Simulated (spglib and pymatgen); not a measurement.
Simulated powder pattern, Cu Kα, λ = 1.54184 Å (kinematic, ideal powder, no thermal factors, no anomalous dispersion; the 14 strongest lines at most, above 1 %, up to 2θ = 90°):

```json
[
 {"2θ (°)": "28.08", "I/Imax (%)": "23"},
 {"2θ (°)": "30.58", "I/Imax (%)": "25"},
 {"2θ (°)": "32.06", "I/Imax (%)": "100"},
 {"2θ (°)": "42.00", "I/Imax (%)": "16"},
 {"2θ (°)": "49.70", "I/Imax (%)": "20"},
 {"2θ (°)": "55.30", "I/Imax (%)": "21"},
 {"2θ (°)": "59.49", "I/Imax (%)": "23"},
 {"2θ (°)": "60.38", "I/Imax (%)": "16"},
 {"2θ (°)": "67.05", "I/Imax (%)": "3.9"},
 {"2θ (°)": "77.52", "I/Imax (%)": "7.9"},
 {"2θ (°)": "81.89", "I/Imax (%)": "14"},
 {"2θ (°)": "84.81", "I/Imax (%)": "8.5"},
 {"2θ (°)": "87.89", "I/Imax (%)": "3.9"},
 {"2θ (°)": "89.25", "I/Imax (%)": "5.8"}
]
```

### Question
Pick the candidate that matches the pattern.
A. Er5Si4, Pnma (No. 62), a = 7.3421 Å, b = 14.3730 Å, c = 7.6001 Å, α = β = γ = 90.00°
B. La3Sm, I4/mmm (No. 139), a = b = 5.2791 Å, c = 10.4831 Å, α = β = γ = 90.00°
C. SmBi3, I4/mmm (No. 139), a = b = 4.6522 Å, c = 11.3125 Å, α = β = γ = 90.00°
D. Sm3Er, P6₃/mmc (No. 194), a = b = 7.3380 Å, c = 5.8469 Å, α = β = 90.00°, γ = 120.00°

### Answer
D, Sm3Er, P6₃/mmc (No. 194), a = b = 7.3380 Å, c = 5.8469 Å, α = β = 90.00°, γ = 120.00°

Other candidates: La3Sm, DFT-relaxed, Materials Project mp-1185147; Er5Si4, DFT-relaxed, Materials Project mp-568446; SmBi3, DFT-relaxed, Materials Project mp-972658.

Coordinates from mp-979614 of the Materials Project (computed, not measured). Analysis: spglib and pymatgen, 0.01 Å.
